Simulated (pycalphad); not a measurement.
Computed with pycalphad from the COST 507 light-alloy database (1999), at 1 atm. The data set is of 1999 and partly superseded. Amounts are mole fractions of atoms.

Task: Give the equilibrium state of Al-1.004Sn (wt.%) at 187 °C.

Result: fcc, fraction 0.998, with 0.01 Sn wt.%; bct (Sn), fraction 0.002, with 99.87 Sn wt.%.

Task: Give the equilibrium state of Al-1.004Sn (wt.%) at 427 °C.

Result: fcc, fraction 0.998, with 0.30 Sn wt.%; liquid, fraction 0.002, with 96.2 Sn wt.%.
